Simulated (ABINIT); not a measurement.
An input for ABINIT 10.8.3 (InP (F-43m)):

```
acell 3*1.0 Angstrom
rprim 
  -0.000000000000 2.934350000000 2.934350000000
  2.934350000000 -0.000000000000 2.934350000000
  2.934350000000 2.934350000000 -0.000000000000
ntypat 2
znucl 49 15
natom 2
typat 1 2
xred 
  0.000000000000 0.000000000000 0.000000000000
  0.250000000000 0.250000000000 0.250000000000
pp_dirpath "pseudos"
pseudos "In.upf, P.upf"
ecut 33
ngkpt 4 4 4
nshiftk 1
shiftk 0 0 0
kptopt 1
chksymbreak 0
istwfk *1
occopt 1
irdwfk 1
optdriver 3
nband 609
ecuteps 13.2
inclvkb 2
awtr 1
symchi 1
indata_prefix "in"
outdata_prefix "out"
tmpdata_prefix "tmp"
```

```sh
OMP_NUM_THREADS=1 mpirun -n 4 abinit run.abi > log
```

Q: How long will it take on 4 MPI ranks of Arm Neoverse V1, shared host, and how much memory?

It took 17 min; on shared hardware allow 8.3 min to 33 min. Peak host memory was 4.5 GiB.

[Paths, hosts, dates, memory and timing lines, banners, echoed tables and standing remarks are left out of the program output.]

[Logs are printed without paths, hosts, clocks, repeated set-up lines and the standing remarks that a program may print on its own settings, such as how far it seeks lower states.]

[Runs of the session that timed out or met a known fault of the program may be left out.]

[Hosts, paths, dates, database ids (printed as entryN), source tags and the programs' standing remarks are cut or masked in the printed files.]

[G0W0 gaps are taken among the corrected bands and points alone; a level outside them can change the order at an edge.]

[Where the unnamed code stands beside ABINIT at settings called matched, ABINIT's density can come from a denser mesh and the files from another edition; pairs whose starting gaps differed by over 0.03 eV were left out, so agreement reads better than it is.]
